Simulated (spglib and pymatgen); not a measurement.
Space group Imma (No. 74); a = 5.2271 Å, b = 5.2518 Å, c = 7.0424 Å, α = 90.00°, β = 90.00°, γ = 90.00°

| atom | site | symmetry | x | y | z |
|---|---|---|---|---|---|
| Y | 4e | mm2 | 0.0000 | 0.7500 | 0.1294 |
| Fe | 4c | .2/m. | 0.2500 | 0.2500 | 0.2500 |
| Co | 4b | 2/m.. | 0.0000 | 0.0000 | 0.5000 |

In the conventional cell, repeated periodically, the Fe atom at (0.2500, 0.2500, 0.2500) of the first cell is removed; no atom relaxes.

### Question
Give the symmetry of the changed crystal and its independent sites.

### Answer
Monoclinic, point group 2/m (order 4, from 8), Pearson symbol mP11. (No energy is implied.) Sites in one of the equivalent settings:

Space group P2/m (No. 10); a = 5.2271 Å, b = 5.2518 Å, c = 7.0424 Å, α = 90.00°, β = 90.00°, γ = 90.00°

```csv
atom,site,symmetry,x,y,z
Y,2n,m,0.2500,0.5000,0.1206
Fe,1d,2/m,0.5000,0.0000,0.0000
Co,4o,1,0.2500,0.2500,0.7500
Y,2m,m,0.2500,0.0000,0.3794
Fe,1f,2/m,0.0000,0.5000,0.5000
Fe,1h,2/m,0.5000,0.5000,0.5000
```

Coordinates from mp-1215958 of the Materials Project (computed, not measured). By spglib and pymatgen, symprec 0.01 Å.
